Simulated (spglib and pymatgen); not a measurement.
Film: RbFeS2, Immm (No. 71), a = 5.3493 Å, b = 6.8121 Å, c = 11.5308 Å, α = β = γ = 90.00°.

Substrate: GaAs, F-43m (No. 216), a = b = c = 5.7502 Å, α = β = γ = 90.00°; face (110).

How well do low-index faces of RbFeS2 match GaAs (110)? Give a small common cell within about 3 % in length and 1 % in angle.

One answer among several that fit: lattice matching after Zur and McGill, cells up to 250 Å², about 3 % in length and 1 % in angle, strain as put on the film; geometry alone, chemistry at the interface ignored.

```
film face  film meshes  substrate meshes  area (Å²)  side 1 (Å)  side 2 (Å)  angle (°)  strain 1 (%)  strain 2 (%)
---------  -----------  ----------------  ---------  ----------  ----------  ---------  ------------  ------------
(100)                3                10      233.8       11.50       20.33       90.0          -0.3          -0.5
(010)                3                 8      187.0       11.50       16.26       90.0          -0.3          +1.3
(001)             none                 –          –           –           –          –             –             –
(110)             none                 –          –           –           –          –             –             –
```

GaAs: The structure is the DFT-relaxed one (GGA, GGA+U or r2SCAN) of Materials Project entry mp-2534.

Coordinates from mp-1078517 of the Materials Project (computed, not measured). Analysis: spglib and pymatgen, 0.01 Å.
